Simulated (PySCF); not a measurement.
Gas-phase reaction: 2 BCl2OH + O2 ⇌ 2 BCl + Cl2 + 2 HO2

Energies from PySCF (xtb for GFN2), thermal terms from the rigid-rotor harmonic-oscillator model, ideal gas at 1 bar. † marks an energy on the PBE0/def2-TZVP geometry and frequencies; other levels use their own. MP2 and CCSD(T) freeze the core. 6-31G* has spherical d functions here. Open shells (unrestricted): O2 (multiplicity 3), HO2 (multiplicity 2); the rest are closed-shell singlets. GFN2 has no spin-polarisation term. B3LYP is the form with VWN-RPA correlation. BCl2OH: computed as isolated molecules; such fragments, hydroxides, amides, oligomers or adducts are transient or little studied in the gas. MP2 isn't extrapolated to the basis-set limit; its ΔH°(298 K) is 1805.0 kJ in def2-SVP and 1740.9 kJ in def2-TZVPP. CCSD(T) isn't extrapolated to the basis-set limit; its ΔH°(298 K) is 1650.5 kJ in def2-SVP and 1594.5 kJ in def2-TZVPP. The harmonic model lacks anharmonicity and excited electronic states, which grow with temperature; levels with a mode under 35 cm⁻¹ are left out. Internal rotation in BCl2OH is treated as a harmonic vibration of one conformer, which makes the entropy rough.

| level | ΔE electronic, kJ | ΔH°(298 K), kJ | ΔS°(298 K), J/K | ΔG°(1200 K), kJ |
|---|---|---|---|---|
| B3LYP/def2-TZVP† | 1604 | 1580 | 310 | 1214 |
| BLYP/def2-TZVP† | 1547 | 1522 | 310 | 1156 |
| CCSD(T)/def2-TZVPP† | 1619 | 1594 | 310 | 1229 |
| GFN2-xTB | 1375 | 1359 | 298 | 1013 |
| HF/6-31G* | 1622 | 1596 | 314 | 1223 |
| MP2/def2-SVP† | 1830 | 1805 | 310 | 1439 |
| MP2/def2-TZVPP† | 1765 | 1741 | 310 | 1375 |
| PBE/def2-TZVP† | 1610 | 1585 | 310 | 1220 |
| PBE0/def2-QZVP† | 1652 | 1627 | 310 | 1261 |
ΔH° is lowest at GFN2-xTB and highest at MP2/def2-SVP†. No reference value is set beside these.
